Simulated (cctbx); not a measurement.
## What is wrong with this refinement?

Cell a = 3.7690 Å, b = 19.7550 Å, c = 5.3192 Å, α = 90.00°, β = 133.27°, γ = 90.00°; space group P2_1/c (no. 14).

The data are simulated with cctbx, not measured: Mo Kα, λ = 0.71073 Å, to d = 0.8 Å, 80 % of the full sphere, strongest reflection 40000 counts, noise from counting, a 1.5 % proportional error and a noise floor of 8 counts (s.d.); no absorption, and some extinction, which the refinements don't model.

An anisotropic refinement with weights 1/σ² prints:

```text
Rint 0.012, 132 unique reflections to 1.30 A
cycle     R1     wR2    GooF  max shift (A)
   1  0.0137  0.0310   1.914   0.00738
   2  0.0083  0.0188   1.161   0.00034
final R1 0.0083 wR2 0.0188 GooF 1.161  parameters 36  data/parameter 3.7
atom        x        y        z      Ueq    occ   su(xyz)  su(Uiso or U11)
Er1    0.99714  0.61706  0.25362   0.0077  1.000  0.00024  0.0005
Ag1    0.50531  0.75123  0.26913   0.0109  1.000  0.00038  0.0006
P1     0.00843  0.83004  0.26673   0.0113  1.000  0.00137  0.0022
P2     0.48183  0.50068  0.21651   0.0173  1.000  0.00159  0.0019
difference map: max 0.41 min -0.35 rms 0.13
Q1    0.3287  0.6943  0.2720    4    0.43  1.31 A from Ag1
Q2    0.3407  0.6412  0.6275    4    0.37  1.53 A from Er1
Q3    0.3221  0.5662  0.0600    4    0.35  1.43 A from P2
Q4    0.0593  0.2273  0.0250    4    0.34  1.29 A from Ag1
Q5    0.0140  0.0653  0.0606    4    0.31  1.44 A from Er1
Q6    0.2156  0.2161  0.4676    4    0.30  1.21 A from Ag1
```

Q: Accept it or mend it, and why?

Mend it. The fault: data cut at low resolution. Against the right model at the same level, R1 goes from 0.0101 to 0.0083 and GooF from 1.00 to 1.16. The atoms are right, but there are too few data for the parameters: R1 flatters and the s.u.s grow. Data per parameter fall from 16.4 to 3.7.

The compound is ErAgP2. The right model at the same level gives:

```text
Rint 0.015, 589 unique reflections to 0.80 A
cycle     R1     wR2    GooF  max shift (A)
   1  0.0258  0.0589   2.719   0.00546
   4  0.0102  0.0216   0.997   0.00028
final R1 0.0101 wR2 0.0216 GooF 0.997  parameters 36  data/parameter 16.4
atom        x        y        z      Ueq    occ   su(xyz)  su(Uiso or U11)
Er1    0.99734  0.61710  0.25373   0.0080  1.000  0.00007  0.0001
Ag1    0.50553  0.75119  0.26934   0.0107  1.000  0.00011  0.0001
P1     0.01034  0.83033  0.26733   0.0134  1.000  0.00046  0.0004
P2     0.48133  0.50064  0.21714   0.0161  1.000  0.00059  0.0005
difference map: max 1.01 min -0.83 rms 0.23
Q1    0.2311  0.2166  0.4093    4    1.08  1.41 A from Ag1
Q2    0.3631  0.6658  0.6409    4    0.79  1.72 A from Ag1
Q3    0.2510  0.5532  0.0597    4    0.75  1.24 A from P2
Q4    0.1749  0.6867  0.3012    4    0.69  1.47 A from Er1
Q5    0.4103  0.0738  0.7435    4    0.68  1.52 A from P2
Q6    0.0080  0.0653  0.9552    4    0.68  1.87 A from Er1
```

The model is made up (kin elements in a known structure type, no relaxation), so it says nothing on whether the phase exists.

Run times and hardware (cctbx, ErAgP2), all on 1 thread of Arm Neoverse V2, shared host:

| run | wall time |
| --- | --- |
| refinement | 0.47 s |
| refinement (altered settings) | 0.37 s |

[Middle refinement cycles are left out of these outputs.]

[Logs are printed without paths, hosts, clocks, repeated set-up lines and the standing remarks that a program may print on its own settings, such as how far it seeks lower states.]
